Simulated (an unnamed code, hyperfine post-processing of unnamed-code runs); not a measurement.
# A contact shift by hand: 7Li in Li2MnF4

A spin-polarised calculation (DFT, r2SCAN, plane-wave PAW, default files (PAW set soft_2), collinear spin, scalar-relativistic; the unnamed code) with all Mn moments parallel (S = 2.5 each) puts a spin density ρ↑ − ρ↓ of -0.003071 e/Å³, counted along the moments, at one Li nucleus (4 Mn through links of 113° (4)). Take g = 2, spin-only moments and Θ = 0 K (a pure Curie law); γ/2π of 7Li is 16.5483 MHz/T.

**Task.** Find the contact field, the hyperfine constant and the contact shift at 330 K and 380 K, supposing that the crystal is a paramagnet with these local moments at both.

1. A spin density ρ_s carries a moment density μB ρ_s, and the contact field is B_c = (2μ₀/3) μB ρ_s. For 1 e/Å³ that is 7.769 T, so B_c = -0.02386 T.

2. With H = A S·I summed over the ions, A = γB_c/(2πS) = 16.5483 × −0.02386 / 2.5 = -0.158 MHz.

3. In a field B0 the paramagnet reaches only a fraction of saturation, M/M_sat = g μB (S + 1) B0 / [3 k_B (T − Θ)]. At 330 K this is 4.7495e-03 per tesla, or 3.35 % at 7.05 T.

4. The shift is that fraction of B_c over B0, so B0 drops out: δ = -0.02386 × 4.7495e-03 × 10⁶ = -113 ppm at 330 K.

5. At 380 K it scales by (330 − Θ)/(380 − Θ) = 0.868, to -98 ppm.

6. The sign says that the spin at the nucleus is opposite to the Mn moments, as where spin polarisation outweighs delocalisation. Over this level and the 2 others of the session's ladder with the same moment and an open gap (any hybrids aside), the field runs from -0.0239 to -0.00265 T. Orbital and pseudocontact parts are not included.

Measured cost of this study's runs, whether or not they are used above (unnamed code, Li2MnF4, 14 atoms), all on 4 threads of Intel Xeon Platinum 8259CL at 2.50GHz (Skylake/Cascade Lake), shared host:

| run | level | k-mesh | cutoff | runs | wall time |
| --- | --- | --- | --- | --- | --- |
| relaxation of atoms and fields at the nuclei | r2SCAN, spin-polarised | 3×5×5 | 500 eV | 1 | 3 min |
| SCF and fields at the nuclei | r2SCAN, spin-polarised | 3×6×6 | 500 eV | 2 | 69 s to 1.9 min each |
| SCF and fields at the nuclei | PBEsol+U, spin-polarised | 3×6×6 | 420 eV | 1 | 39 s |
| SCF and fields at the nuclei | LDA+U, spin-polarised | 3×6×6 | 420 eV | 1 | 37 s |
| SCF and fields at the nuclei | HSE06, spin-polarised | 2×4×4 | 420 eV | 1 | 3 min |
| SCF and fields at the nuclei | r2SCANh, spin-polarised | 2×4×4 | 500 eV | 1 | 5.1 min |
| SCF and fields at the nuclei (altered settings) | r2SCAN, spin-polarised | 3×6×6 | 500 eV | 1 | 1.9 min |

[Hosts, paths, dates, database ids (printed as entryN), source tags and the programs' standing remarks are cut or masked in the printed files.]
